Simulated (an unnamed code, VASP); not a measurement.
# Mg2Se in two plane-wave programs

Aim: how closely do two programs agree when they are given the same cell, functional and k mesh? The cell is invented: As first built, before any earlier steps moved the atoms (in the runner's words): it takes the Cu2Se structure with some of its atoms replaced by other elements, volume scaled by an estimate. It may not be a known or stable phase. The cell is taken from a series of VASP runs on this material, whose earlier steps may have relaxed, scaled or displaced it; both programs get it as it stands.

Main program and level: unnamed code; plane waves, with VASP 6.6.1 beside it; band structure at r2SCAN and single point at revPBE.

### 1. Set-up

The structure is monoclinic, space group C2/m (No. 12). Conventional cell: a = 6.615 Å, b = 3.815 Å, c = 5.737 Å, α = 90.00°, β = 90.03°, γ = 90.00°. Nearest to Se lie 6 Mg at 2.73 to 2.74 Å. Nearest to Mg lie 3 Se at 2.73 to 2.74 Å. As first built, before any earlier steps moved the atoms (in the runner's words): sites of the Cu2Se structure (space group 225) filled with other elements, volume scaled by an estimate. Farther neighbours and most contacts between anions are not listed. That group holds within 0.01 Å; judged at 0.001 Å it is P-1 (No. 2).

Structure file:

```cif
data_structure
_symmetry_space_group_name_H-M 'P 1'
_symmetry_Int_Tables_number 1
_cell_length_a 3.8150
_cell_length_b 3.8167
_cell_length_c 5.7372
_cell_angle_alpha 89.956
_cell_angle_beta 89.964
_cell_angle_gamma 60.061
_cell_volume 72.39
loop_
_atom_site_label
_atom_site_type_symbol
_atom_site_fract_x
_atom_site_fract_y
_atom_site_fract_z
_atom_site_occupancy
Se1 Se 0.00000 0.50000 0.50000 1
Mg2 Mg 0.33310 0.83519 0.21720 1
Mg3 Mg 0.66690 0.16481 0.78280 1
```

### 2. VASP: band structure, r2SCAN

With cell and atoms fixed, the geometry can't cause a difference; cores, projectors, grids and the points listed under the comparison can.

Lines of VASP's logs that name or quote its potential files are left out.

INCAR reads:

```
SYSTEM = Mg2Se
PREC = Accurate
ENCUT = 400
EDIFF = 1E-06
NELM = 100
ISMEAR = -1
SIGMA = 0.05
LREAL = .FALSE.
ALGO = Normal
METAGGA = R2SCAN
LASPH = .TRUE.
NBANDS = 18
LORBIT = 11
LWAVE = .FALSE.
LCHARG = .FALSE.
```

POSCAR reads:

```
Mg2Se
1.0
    3.8149963700      0.0000000000      0.0000000000
    1.9048378100      3.3074237900      0.0000000000
    0.0036095900      0.0029620000      5.7372460000
Se Mg
1 2
Direct
    0.0000000000      0.5000000000      0.5000000000
    0.3331001670      0.8351886670      0.2172004440
    0.6668998330      0.1648113330      0.7827995560
```

KPOINTS reads:

```
Automatic mesh
0
Gamma
7 7 4
0 0 0
```

KPOINTS_OPT reads:

```
Line mode
16
Line-mode
Reciprocal
  0.00000000   0.00000000   0.50000000 X
  0.00000000   0.00000000   0.00000000 GAMMA

  0.00000000   0.00000000   0.00000000 GAMMA
  0.50000000   0.00000000   0.00000000 Y

  0.50000000   0.00000000   0.50000000 L
  0.00000000   0.00000000   0.00000000 GAMMA

  0.00000000   0.00000000   0.00000000 GAMMA
  0.00000000   0.50000000   0.00000000 Z

  0.00000000   0.50000000   0.50000000 N
  0.00000000   0.00000000   0.00000000 GAMMA

  0.00000000   0.00000000   0.00000000 GAMMA
  0.50000000   0.50000000   0.00000000 M

  0.50000000   0.50000000   0.50000000 R
  0.00000000   0.00000000   0.00000000 GAMMA
```

The projector-augmented-wave data sets are Se and Mg (PBE family, release 64).

On the command line:

```console
> mpirun -np 1 vasp_std
```

Numbers of over 12 decimals in the logs are rounded to 6 here.

Output:

```text
[banner, memory and clock lines left out]
running    1 mpi-ranks, on    1 nodes
 distrk:  each k-point on    1 cores,    1 groups
 distr:  one band on    1 cores,    1 groups

 POSCAR found type information on POSCAR SeMg
 POSCAR found :  2 types and       3 ions
|                                                                             |
|               ----> ADVICE to this user running VASP <----                  |
|                                                                             |
|     You enforced a specific xc type in the INCAR file but a different       |
|     [... a line on the potential file left out ...]
|     I HOPE YOU KNOW WHAT YOU ARE DOING!                                     |
|                                                                             |

 LDA part: xc-table for (None), standard interpolation
 POSCAR, INCAR and KPOINTS ok, starting setup
 FFT: planning ... GRIDC
 FFT: planning ... GRID_SOFT
 FFT: planning ... GRID
 WAVECAR not read
 entering main loop
       N       E                     dE             d eps       ncg     rms          rms(c)
DAV:   1     0.695231944145E+01    0.69523E+01   -0.30389E+03  3564   0.363E+02
DAV:   2    -0.245445638675E+02   -0.31497E+02   -0.29100E+02  4658   0.743E+01
DAV:   3    -0.265258990336E+02   -0.19813E+01   -0.19740E+01  4434   0.180E+01
DAV:   4    -0.265385267335E+02   -0.12628E-01   -0.12626E-01  4456   0.173E+00
DAV:   5    -0.265386626098E+02   -0.13588E-03   -0.13588E-03  4368   0.177E-01    0.374E+00
DAV:   6    -0.248860306641E+02    0.16526E+01   -0.93138E-01  4096   0.362E+00    0.251E+00
DAV:   7    -0.249074709275E+02   -0.21440E-01   -0.24195E-01  4470   0.177E+00    0.111E+00
DAV:   8    -0.249207105770E+02   -0.13240E-01   -0.17166E-02  4036   0.592E-01    0.161E-01
DAV:   9    -0.249212677841E+02   -0.55721E-03   -0.13557E-03  4646   0.155E-01    0.112E-01
DAV:  10    -0.249213649305E+02   -0.97146E-04   -0.29161E-04  4046   0.781E-02    0.319E-02
DAV:  11    -0.249213633749E+02    0.15556E-05   -0.10447E-05  4106   0.128E-02    0.131E-02
DAV:  12    -0.249213668199E+02   -0.34450E-05   -0.71929E-06  3886   0.117E-02    0.944E-03
DAV:  13    -0.249213656953E+02    0.11246E-05   -0.42668E-07  2284   0.266E-03    0.347E-03
DAV:  14    -0.249213653676E+02    0.32761E-06   -0.18275E-07  2068   0.173E-03
   1 F= -.24921365E+02 E0= -.24919168E+02  d E =-.439554E-02
 Start KPOINTS_OPT (optional k-point list driver)
k-point batch [1-99\112]
       N       E                     dE             ncg
DAV:   1     0.929701798835E+03   -0.12429E+05     3564
DAV:   2    -0.222404934226E+04   -0.31538E+04     4604
DAV:   3    -0.242729897591E+04   -0.20325E+03     4534
DAV:   4    -0.242867211017E+04   -0.13731E+01     4348
DAV:   5    -0.242868801153E+04   -0.15901E-01     4444
DAV:   6    -0.242868835599E+04   -0.34446E-03     4548
DAV:   7    -0.242868836482E+04   -0.88300E-05     4142
DAV:   8    -0.242868836521E+04   -0.39836E-06     2894
k-point batch [100-112\112]
       N       E                     dE             ncg
DAV:   1     0.126212876761E+05   -0.12408E+04      468
DAV:   2     0.121962973924E+05   -0.42499E+03      588
DAV:   3     0.121687983533E+05   -0.27499E+02      602
DAV:   4     0.121686098521E+05   -0.18850E+00      540
DAV:   5     0.121686076840E+05   -0.21681E-02      556
DAV:   6     0.121686076368E+05   -0.47255E-04      596
DAV:   7     0.121686076356E+05   -0.11994E-05      546
DAV:   8     0.121686076355E+05   -0.60269E-07      382
```

From OUTCAR (step 2):

```text
ion  position               nearest neighbor table
   1  0.000  0.500  0.500-   3 2.73   2 2.73   3 2.74   2 2.74   2 2.74   3 2.74
   2  0.333  0.835  0.217-   1 2.73   1 2.74   1 2.74   3 3.32   3 3.33   3 3.34
   3  0.667  0.165  0.783-   1 2.73   1 2.74   1 2.74   2 3.32   2 3.33   2 3.34

  LATTYP: Found a triclinic cell.
 ALAT       =     3.8167341025
 B/A-ratio  =     0.9995447070
 C/A-ratio  =     1.5031824974
 COS(alpha) =     0.0006291501
 COS(beta)  =     0.0007613762
 COS(gamma) =     0.4990753243

 Subroutine GETGRP returns: Found  2 space group operations
 (whereof  2 operations were pure point group operations)

The static configuration has the point symmetry S_2 .

 Found     99 irreducible k-points:

   k-points           NKPTS =     99   k-points in BZ     NKDIM =     99   number of bands    NBANDS=     18

   dimension x,y,z NGX =    28 NGY =   28 NGZ =   40
   dimension x,y,z NGXF=    56 NGYF=   56 NGZF=   80

   ENCUT  =  400.0 eV  29.40 Ry    5.42 a.u.   6.22  6.22  9.36*2*pi/ulx,y,z

   NELECT =      10.0000    total number of electrons

 k-points in reciprocal lattice and weights: Automatic mesh
   0.00000000  0.00000000  0.00000000       0.005
   0.14285714  0.00000000  0.00000000       0.010
   0.28571429 -0.00000000 -0.00000000       0.010
   0.42857143 -0.00000000  0.00000000       0.010
   0.00000000  0.14285714 -0.00000000       0.010
   0.14285714  0.14285714  0.00000000       0.010
   0.28571429  0.14285714  0.00000000       0.010
   0.42857143  0.14285714  0.00000000       0.010
  -0.42857143  0.14285714 -0.00000000       0.010
[...]
-0.28571429  0.42857143  0.50000000       0.010
  -0.14285714  0.42857143  0.50000000       0.010

 average (electrostatic) potential at core
       1 -59.6828       2 -42.6877       3 -42.6877

 E-fermi :   3.0163

 k-point     1 :       0.0000    0.0000    0.0000
  band No.  band energies     occupation
      1     -11.4791      2.00000
      2      -2.0775      2.00000
      3      -0.9197      2.00000
      4       1.2346      2.00000
      5       1.2524      2.00000
      6       6.4427      0.00000
      7       8.7139      0.00000
      8       8.9557      0.00000
      9       8.9625      0.00000
     10      11.9699      0.00000
    ...

 k-point     2 :       0.1429    0.0000    0.0000
  band No.  band energies     occupation
      1     -11.3434      2.00000
      2      -1.8835      2.00000
      3      -0.8790      2.00000
      4       0.4776      2.00000
      5       1.0184      2.00000
      6       7.1821      0.00000
      7       7.8761      0.00000
      8       8.1934      0.00000
      9       9.3852      0.00000
     10      10.1477      0.00000
    ...

 k-point     3 :       0.2857   -0.0000   -0.0000
  band No.  band energies     occupation
      1     -11.0052      2.00000
      2      -1.8061      2.00000
      3      -1.3723      2.00000
      4       0.5863      2.00000
      5       0.6044      2.00000
      6       5.6970      0.00000
      7       6.2627      0.00000
      8       7.3916      0.00000
      9       9.4545      0.00000
     10      10.2666      0.00000
    ...

  Total       -0.8767284     -0.8638627     -0.8551401      0.0006846      0.0152262      0.0009141
  in kB      -19.4038634    -19.1191190    -18.9260686      0.0151518      0.3369889      0.0202320
  external PRESSURE =     -19.1496836 kB  Pullay stress =       0.0000000 kB

  energy-cutoff  :      400.00
  volume of cell :       72.39
      direct lattice vectors                 reciprocal lattice vectors
     3.814996370  0.000000000  0.000000000     0.262123447 -0.150964220 -0.000086976
     1.904837810  3.307423790  0.000000000     0.000000000  0.302350126 -0.000156096
     0.003609590  0.002962000  5.737246000     0.000000000  0.000000000  0.174299655

 POSITION                                       TOTAL-FORCE (eV/Angst)
 -----------------------------------------------------------------------------------
      0.95422      1.65519      2.86862         0.000000      0.000000      0.000000
      2.86246      2.76297      1.24613        -0.002467     -0.008582      0.204915
      2.86098      0.54742      4.49111         0.002467      0.008582     -0.204915
 -----------------------------------------------------------------------------------
    total drift:                                0.000000      0.000000      0.000000

  FREE ENERGIE OF THE ION-ELECTRON SYSTEM (eV)
  ---------------------------------------------------
  free  energy   TOTEN  =       -24.9213653676 eV

  energy  without entropy=      -24.9169698306  energy(sigma->0) =      -24.91916760

 total charge
# of ion       s       p       d       tot
------------------------------------------
    1        1.433   2.536   0.016   3.985
    2        0.170   0.103   0.017   0.291
    3        0.170   0.103   0.017   0.291
--------------------------------------------------
tot          1.774   2.742   0.051   4.566

[... 3 further parts left out ...]
```

Within 0.02 Å the cell has space group P-3m1; at a tight tolerance a small distortion makes it P-1. Spin-orbit coupling is off here; it would split degenerate levels.

### 3. The unnamed code: band structure, r2SCAN

The unnamed code runs on its default PAW (the set named soft_2) files.

The same cell, functional, mesh and smearing now go to the unnamed code, which takes its cutoff from its data sets.

input.yaml reads:

```yaml
crystal:
  lattice:
    - [3.81499637, 0.0, 0.0]
    - [1.90483781, 3.30742379, 0.0]
    - [0.00360959, 0.002962, 5.737246]
  atoms:
    - { symbol: Se, position: [0.0, 0.5, 0.5] }
    - { symbol: Mg, position: [0.333100167, 0.835188667, 0.217200444] }
    - { symbol: Mg, position: [0.666899833, 0.164811333, 0.782799556] }
hamiltonian:
  xc: r2scan
  pseudopotentials: { kind: paw }
kpoints:
  mp_grid: { grid: [7, 7, 4] }
  band_path:
    path:
      - [0.0, 0.0, 0.5]
      - [0.0, 0.0, 0.4]
      - [0.0, 0.0, 0.26667]
      - [0.0, 0.0, 0.13333]
      - [0.0, 0.0, 0.0]
      - [0.1, 0.0, 0.0]
      - [0.2, 0.0, 0.0]
      - [0.33333, 0.0, 0.0]
      - [0.46667, 0.0, 0.0]
      - [0.43333, 0.0, 0.43333]
      - [0.3, 0.0, 0.3]
      - [0.16667, 0.0, 0.16667]
      - [0.06667, 0.0, 0.06667]
      - [0.0, 0.03333, 0.0]
      - [0.0, 0.16667, 0.0]
      - [0.0, 0.3, 0.0]
      - [0.0, 0.43333, 0.0]
      - [0.0, 0.46667, 0.46667]
      - [0.0, 0.36667, 0.36667]
      - [0.0, 0.23333, 0.23333]
      - [0.0, 0.1, 0.1]
      - [0.0, 0.0, 0.0]
      - [0.13333, 0.13333, 0.0]
      - [0.26667, 0.26667, 0.0]
      - [0.36667, 0.36667, 0.0]
      - [0.5, 0.5, 0.0]
      - [0.4, 0.4, 0.4]
      - [0.26667, 0.26667, 0.26667]
      - [0.13333, 0.13333, 0.13333]
      - [0.0, 0.0, 0.0]
    npoints: 1
scf:
  occupations: { method: fermi_dirac, width: 0.05 }
  n_extra_bands: 7
output:
  forces: true
  stress: true
  eigenvalues: true
  write_density: true
  write_potential: true
  elf: true
  volumetric_format: npy
```

On the command line:

```console
> dft run input.yaml --threads 2 --pin off --max-ram 4608MiB --backend cpu --events-out ev --progress --plain --runs-dir out
```

Output:

```text
scf.n_extra_bands = 7 over 18 filled bands (N_el = 36.0): the run solves 25 bands
Engine: dft, aarch64-unknown-linux-gnu
Pseudopotentials: kind: paw
Pseudopotential: Se, paw, valence charge 16, recommended cutoff 500 eV (meta_gga), Se.paw
Pseudopotential: Mg, paw, valence charge 10, recommended cutoff 500 eV (meta_gga), Mg.paw
Functional definition: r2SCAN
  parameter k0 = 0.174
  parameter k1 = 0.065
  parameter a1 = 4.9479
  exchange = r2scan_x(k0 = k0, k1 = k1, a1 = a1)
  correlation = r2scan_c
Crystal: 3 atoms, lattice volume = 72.391 Å³
Basis set: ecut = 500 eV, 1831 PW (Γ), exchange–correlation on 120×120×180 points (64 copies of the dense FFT grid, shifted against one another)
Bands: 25, of which v1, the nominal top of the filled ones, is band 18 counted from 1 (17 counted from 0)
Symmetry: 2 space group operations
Space group: P-1 (ITA 2), of the structure as read, at distance tolerance 4.2e-5 Å
k-points: 99 of 196
Non-local potential: Se, projectors of the file, l = 0: 2, l = 1: 2, l = 2: 3, l = 3: 1
Non-local potential: Mg, projectors of the file, l = 0: 3, l = 1: 2, l = 2: 1
PAW form: soft (Blöchl's): semilocal exchange-correlation on the pseudo side does not see the compensation charge
PAW frozen core: Se, regenerated for the run's functional (the file was generated under x = pbe(κ = 0.804, μ = 0.219515), c = pbe(β = 0.066725))
PAW frozen core: Mg, regenerated for the run's functional (the file was generated under x = pbe(κ = 0.804, μ = 0.219515), c = pbe(β = 0.066725))
PAW one-centre angular grid: Se, 590 points (default); XC on 160 Gauss nodes
PAW one-centre angular grid: Mg, 302 points (default); XC on 224 Gauss nodes
Initial density: superposition of atomic densities (neutral atoms: chi_scale 0, normalization atom), corrected by the library's trained network
Initial wavefunctions: pseudopotential atomic-orbital guess
Functional: x = r2scan, c = r2scan; τ floored in thin density (d = 2e-4 eV/Å³)
SCF iter   1: F=—  HF=-9333.214432 eV  |F-HF|=—  |Δ(HF+E_count)|=         —  Δρ=6.69e-3  dr2=2.32e-2  dr2_τ=6.58e-3  ethr=1.77e-3  ⟨swp⟩=6.3  Hψ=12115  notcnv=0  defer=1
preconditioner: auto → Kerker (q_TF=auto, 2.428 Å⁻¹)  [metal: Δε(μ)=0.049 eV  Ē_g=8.852 eV  σ=0.050 eV  W_gap=0.24  n_scr=22 (ndim 8)  ℏωp=12.3 eV  f_vac=0.000  D(μ)=0.57/eV (n_scr^D=2)]
SCF iter   2: F=—  HF=-9333.259176 eV  |F-HF|=—  |Δ(HF+E_count)|=   4.47e-2  Δρ=3.69e-3  dr2=1.27e-2  dr2_τ=1.16e-4  ethr=6.45e-5  ⟨swp⟩=2.0  Hψ=5552  notcnv=0  defer=190
SCF iter   3: F=—  HF=-9333.260945 eV  |F-HF|=—  |Δ(HF+E_count)|=   1.77e-3  Δρ=1.52e-3  dr2=3.49e-3  dr2_τ=2.72e-5  ethr=3.54e-5  ⟨swp⟩=2.8  Hψ=3714  notcnv=0  defer=190
SCF iter   4: F=—  HF=-9333.261504 eV  |F-HF|=—  |Δ(HF+E_count)|=   5.59e-4  Δρ=4.90e-4  dr2=3.69e-4  dr2_τ=4.47e-6  ethr=9.70e-6  ⟨swp⟩=2.0  Hψ=3283  notcnv=0  defer=190
SCF iter   5: F=—  HF=-9333.261562 eV  |F-HF|=—  |Δ(HF+E_count)|=   5.83e-5  Δρ=2.51e-4  dr2=1.38e-4  dr2_τ=1.21e-6  ethr=1.02e-6  ⟨swp⟩=2.0  Hψ=3872  notcnv=0  defer=190
SCF iter   6: F=—  HF=-9333.261614 eV  |F-HF|=—  |Δ(HF+E_count)|=   5.12e-5  Δρ=1.14e-4  dr2=2.45e-5  dr2_τ=7.89e-8  ethr=3.84e-7  ⟨swp⟩=2.0  Hψ=2786  notcnv=0  defer=190
SCF iter   7: F=—  HF=-9333.261619 eV  |F-HF|=—  |Δ(HF+E_count)|=   5.18e-6  Δρ=3.60e-5  dr2=2.21e-6  dr2_τ=1.28e-8  ethr=6.82e-8  ⟨swp⟩=2.1  Hψ=2819  notcnv=0  defer=190
SCF iter   8: F=—  HF=-9333.261619 eV  |F-HF|=—  |Δ(HF+E_count)|=   4.36e-8  Δρ=1.29e-5  dr2=3.09e-7  dr2_τ=3.37e-9  ethr=6.13e-9  ⟨swp⟩=2.9  Hψ=4038  notcnv=0  defer=190
SCF iter   9: F=-9333.261619 eV  HF=-9333.261619 eV  |F-HF|=1.27e-9  |Δ(HF+E_count)|=  8.42e-10  Δρ=4.95e-6  dr2=2.45e-8  dr2_τ=3.82e-10  ethr=2.78e-10  ⟨swp⟩=13.6  Hψ=18502  notcnv=0
SCF 1 converged in 9 iterations: F = -9333.261619 eV  dr2 = 2.45e-8
  greatest PAW one-centre occupation: 1.000 electrons in one spin orbital (limit 2), on the Mg atom at site 2 (counted from 0), in its partial waves of l = 0
NSCF: frozen V_eff on 30 k-points
SCF converged after 9 iterations
Free energy (F): -9333.261619 eV
Harris-Foulkes:  -9333.261619 eV  (|F-HF|=1.27e-9)
Internal energy: -9333.257208 eV  (E = F + TS)
E sigma→0 (E₀):  -9333.259413 eV
Entropy (-TS):   -0.004411 eV (-1.470 meV/atom)
Fermi energy:    6.516513 eV
--- Per-component energies (eV) ---
  E_band       = -1159.028490
  E_kinetic    = 269.320062
  E_local      = -6032.443460  (includes V_loc(G=0)·N_el)
  E_nonlocal   = -404.379060
  E_hartree    = 2531.611504
  E_xc         = -152.223376
  E_vxc        = -183.829645  (∫ρ·V_xc dr)
  E_paw        = -2518.123874  (= ΣΔE_a)
  E_vpaw       = 118.864156  (= ΣTr[D̂ρ^β])
  E_aug_tail   = -0.000211  (compensation charges beyond the density's cutoff)
  E_vtau       = 10.214146  (kinetic-family band-sum trace: ∫τ·v_τ [+ j·A + Jᵃ·Aᵃ] dr)
  E_ewald      = -3025.201606
  E_core_change = -1.817187  (= ΣΔE_core)
  E_smearing   = -0.004411  (= −TS)
  E_closure    = 0.000000  (closes the sum)
  Σ components = -9333.261619   (vs F -9333.261619, Δ=0.00e0)
--- Forces (eV/Å), atoms counted from 1 ---
  atom   1  Se     0.00000000     0.00000000     0.00000000
  atom   2  Mg    -0.00258358    -0.00883318     0.19769611
  atom   3  Mg     0.00258358     0.00883318    -0.19769611
  max |Σ_I F_I| component: 0.00e0 eV/Å
--- Stress (GPa, compression-positive) ---
       -1.731331       0.001577       0.001768
        0.001577      -1.702259       0.033626
        0.001768       0.033626      -1.620927
  P = ⅓ Tr σ = -1.6848 GPa (-16.848 kbar)
--- Band table (eV; the first three rows and the last of 99) ---
  k-point 0: bands = [... 14 lower, 1.4251, 2.5822, 4.7322, 4.7500, 9.9553, 12.2175, 12.4749, 12.4819, ... 3 higher]
  k-point 1: bands = [... 14 lower, 0.5901, 4.0309, 4.7426, 4.7604, 9.3431, 11.3345, 12.6496, 12.6573, ... 3 higher]
  k-point 2: bands = [... 14 lower, 0.1575, 4.7531, 4.7709, 5.5677, 7.9406, 11.0690, 12.8927, 12.9029, ... 3 higher]
  k-point 98: bands = [... 14 lower, 0.8164, 2.5360, 3.0100, 5.6518, 7.1427, 9.6906, 10.1524, 10.8854, ... 3 higher]
```

Elapsed: 32 s, on 2 threads of Arm Neoverse N1, shared host; peak memory 0.62 GiB.

### 4. Differences

Known differences besides the potentials themselves: VASP keeps PBE cores, the unnamed code makes them for the functional; the data sets hold 36 valence electrons in the unnamed code (default PAW (the set named soft_2) files) and 10 in VASP; the cutoff is 500 eV in the unnamed code and 400 eV in VASP. Total energies have different zeros and are not compared.

Both answers:

| quantity | unnamed code | VASP | difference |
| --- | --- | --- | --- |
| pressure (GPa) | -1.68 | -1.91 | +0.23 |

Forces (eV/Å; atoms numbered as in POSCAR):

| atom | unnamed code x, y, z | VASP x, y, z |
| --- | --- | --- |
| Se1 | 0.000, 0.000, 0.000 | 0.000, 0.000, 0.000 |
| Mg2 | -0.003, -0.009, 0.198 | -0.002, -0.009, 0.205 |
| Mg3 | 0.003, 0.009, -0.198 | 0.002, 0.009, -0.205 |

The forces differ by 3.4 meV/Å r.m.s., which is 3.5 % of the r.m.s. force of 0.10 eV/Å (both taken over all components). Levels from 3 eV below to 2 eV above the Fermi level differ by 6 meV r.m.s. and 23 meV at most; each VASP level is matched to the nearest of the unnamed code, which flatters the figure a little.

(Continued in part 2 of 2.)

[Lines on the potential files, build, host, timing and source positions are cut from VASP's logs without a mark.]

[Logs are printed without paths, hosts, clocks, repeated set-up lines and the standing remarks that a program may print on its own settings, such as how far it seeks lower states.]

[Hosts, paths, dates, database ids (printed as entryN), source tags and the programs' standing remarks are cut or masked in the printed files.]
